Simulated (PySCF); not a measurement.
Gas-phase reaction: 2 i-Si4H10 = 2 SiH + 3 Si2H6

Energies from PySCF, thermal terms from the rigid-rotor harmonic-oscillator model, ideal gas at 1 bar. † marks an energy on the PBE0/def2-TZVP geometry and frequencies; other levels use their own. MP2 freezes the core. 6-31G* has spherical d functions here. Open shells (unrestricted): SiH (multiplicity 2); the rest are closed-shell singlets. Spin-orbit splitting is ignored; it lowers the true energy and changes the entropy of SiH. MP2 isn't extrapolated to the basis-set limit.

| level | ΔH°(298 K), kJ |
|---|---|
| BLYP/def2-TZVP† | 587 |
| HF/6-31G* | ? |
| HF/def2-TZVP† | 505 |
| MP2/def2-SVP† | ? |
| PBE/def2-SVP | ? |
| PBE/def2-TZVP† | 685 |
| PBE0/def2-SVP† | 698 |
| PBE0/def2-TZVP | 692 |
| LDA/def2-TZVP† | ? |

### Question
Fill in the missing entries.

### Answer

- HF/6-31G*, ΔH°(298 K), kJ: 505
- MP2/def2-SVP†, ΔH°(298 K), kJ: 665
- PBE/def2-SVP, ΔH°(298 K), kJ: 693
- LDA/def2-TZVP†, ΔH°(298 K), kJ: 797
